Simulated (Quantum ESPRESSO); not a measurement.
# Convergence series on HfMo (Cmmm, 2 atoms in the cell)

```
CELL_PARAMETERS angstrom
      1.69627    -2.50955     0.00000
      1.69627     2.50955     0.00000
      0.00000     0.00000     4.51372
ATOMIC_POSITIONS crystal
  Hf 0.00000 0.00000 0.00000
  Mo 0.50000 0.50000 0.50000
```

Computed with LDA (PZ), GBRV 1.5 ultrasoft (LDA) pseudopotentials (plane waves; Quantum ESPRESSO 7.5).

The starting cell comes from a database of computed structures (which also holds hypothetical and non-ambient phases and stackings), without a prior relaxation at this level. Its lattice was rescaled by a random factor within 2.5 % of one. Spin polarisation is off. In the base run, with a pressure of about -17 GPa the cell is away from its equilibrium volume at this level.

Held fixed: ecutwfc = 40 Ry; ecutrho = 320 Ry; occupations = smearing; smearing = marzari-vanderbilt; degauss = 0.019992 Ry; potentials = {Hf: hf_lda_v1.uspp.F.UPF, Mo: mo_lda_v1.uspp.F.UPF}; conv_thr = 1e-10 Ry.

ΔF is the free energy per atom less that of the last row (automatic 23 23 14 1 1 1).

```
K_POINTS                  ΔF (meV/atom)  pressure (GPa)  k-points  plane waves  rough core time (s)
------------------------  -------------  --------------  --------  -----------  -------------------
automatic 1 1 1 1 1 1            1121.9          -39.42         1         1112                   10
automatic 2 2 2 1 1 1             382.9           -9.49         2         1106                   20
automatic 3 3 2 1 1 1             223.4          -12.64         4         1112                   20
automatic 4 4 2 1 1 1              42.7          -15.07         6         1113                   20
automatic 5 5 3 1 1 1             -1.04          -17.07        18         1115                   20
automatic 5 5 4 1 1 1               9.1          -16.55        18         1120                   20
automatic 7 7 4 1 1 1               9.5          -16.65        32         1120                   20
automatic 8 8 5 1 1 1               2.9          -16.73        60         1119                   30
automatic 9 9 6 1 1 1              1.35          -16.67        75         1121                   40
automatic 11 11 7 1 1 1           -0.48          -16.75       144         1124                   60
automatic 13 13 8 1 1 1            0.13          -16.72       196         1125                   80
automatic 15 15 10 1 1 1          -0.19          -16.74       320         1128                  100
automatic 18 18 12 1 1 1           0.03          -16.75       540         1125                  200
automatic 23 23 14 1 1 1           0.00          -16.74      1008         1128                  300
```
